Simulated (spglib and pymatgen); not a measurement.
```cif
data_As8Cd4Ge2Sn2
_chemical_formula_sum 'Cd4 Sn2 Ge2 As8'
_space_group_name_H-M_alt 'I-4'
_space_group_IT_number 82
_space_group_name_Hall 'I -4'
_cell_length_a 6.14911
_cell_length_b 6.14911
_cell_length_c 11.82195
_cell_angle_alpha 90.000
_cell_angle_beta 90.000
_cell_angle_gamma 90.000
loop_
_atom_site_label
_atom_site_type_symbol
_atom_site_symmetry_multiplicity
_atom_site_Wyckoff_symbol
_atom_site_fract_x
_atom_site_fract_y
_atom_site_fract_z
_atom_site_occupancy
Cd1 Cd 2 d 0.50000 0.00000 0.25000 1
Cd2 Cd 2 a 0.00000 0.00000 0.00000 1
Sn1 Sn 2 b 0.00000 0.00000 0.50000 1
Ge1 Ge 2 c 0.00000 0.50000 0.25000 1
As1 As 8 g 0.23385 0.26293 0.36947 1
```

List the strongest reflections for Cu Kα radiation (λ = 1.54184 Å).

Simulated powder pattern, Cu Kα, λ = 1.54184 Å (kinematic, ideal powder, no thermal factors, no anomalous dispersion; the 30 strongest lines at most, above 1 %, up to 2θ = 90°):

```tsv
2θ (°)	d (Å)	I/Imax (%)	hkl
25.43	3.503	100	(112)
26.87	3.318	1.0	(103)
29.04	3.075	1.8	(200)
33.46	2.678	1.8	(121)+(211)
41.54	2.174	25	(220)
42.42	2.131	48	(204)
49.34	1.847	31	(312)+(132)
50.88	1.795	14	(116)
60.20	1.537	8.1	(400)
62.89	1.478	3.6	(008)
66.41	1.408	6.1	(332)
67.70	1.384	12	(136)+(316)
76.40	1.247	15	(244)+(424)
78.22	1.222	7.4	(228)
81.45	1.182	6.7	(152)+(512)
82.65	1.168	3.2	(336)
85.03	1.141	3.1	(1 1 10)
```

The structure is the DFT-relaxed one (GGA, GGA+U or r2SCAN) of Materials Project entry mp-1226967. Worked out with spglib and pymatgen to 0.01 Å.
